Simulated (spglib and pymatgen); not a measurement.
**La(GePt)₂ structure problem**

An unreduced description of a crystal follows.

```
La(GePt)2
1.0
    2.22906    -2.22906    -5.05858
    0.00000     4.45813     0.00000
    0.00000    -4.45813    10.11717
Ge La Pt
2 1 2
Direct
  0.16151   0.38503   0.69259
  0.16151   0.64001   0.94757
  0.16151   0.01252   0.32008
  0.16151   0.76252   0.57008
  0.16151   0.26252   0.07008
```

### Question
What is the symmetry of this crystal? Give space group, standard cell and sites.

### Answer
Tetragonal, point group 4/mmm, Pearson symbol tI10; the primitive cell holds 5 atoms. Sites, in one of the equivalent choices of origin:

Space group I4/mmm (No. 139); a = b = 4.4581 Å, c = 10.1172 Å, α = β = γ = 90.00°

```csv
atom,site,symmetry,x,y,z
La,2a,4/mmm,0.0000,0.0000,0.0000
Ge,4e,4mm,0.0000,0.0000,0.3725
Pt,4d,-4m2,0.0000,0.5000,0.2500
```

Structure: Materials Project mp-21057, relaxed with DFT. Analysis: spglib and pymatgen, 0.01 Å.
